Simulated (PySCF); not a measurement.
Worked example: oscillator strength and radiative lifetime

Mg(Et)(GeH3) (C₂H₈GeMg), SMILES [GeH3][Mg][CH2]C.

The structure is a stationary point at B3LYP-D3(BJ)/def2-SVP. The structure was generated by enumeration; whether it is a known compound was not checked. The values are those of a single conformer.

TDA-CAM-B3LYP/def2-SVPD run with PySCF puts the first singlet state with f over 0.02 at 5.09 eV (vertical), with the transition dipole (1.138, -1.271, -1.134) in atomic units.

Question: Find the oscillator strength, the wavelength and the radiative lifetime that this transition would have in vacuum if emission retraced absorption.

Answer: 
|μ|² = 4.1964 au, so |μ| = 5.21 D. ΔE = 5.09/27.211 = 0.1871 hartree. f = (2/3) ΔE |μ|² = 0.523 (the program prints 0.523).
λ = 1239.84/5.09 = 244 nm; ν = 41054 cm⁻¹.
Einstein's coefficient A = 0.6670 ν² f s⁻¹ (ν in cm⁻¹) = 5.9e8 s⁻¹, so τ = 1/A = 1.7 ns. This state is S3; the lower singlets have f = 0.004, 0.005. The figure is the radiative limit of this one transition; relaxation, internal conversion, crossing to triplets and a medium change what is measured.
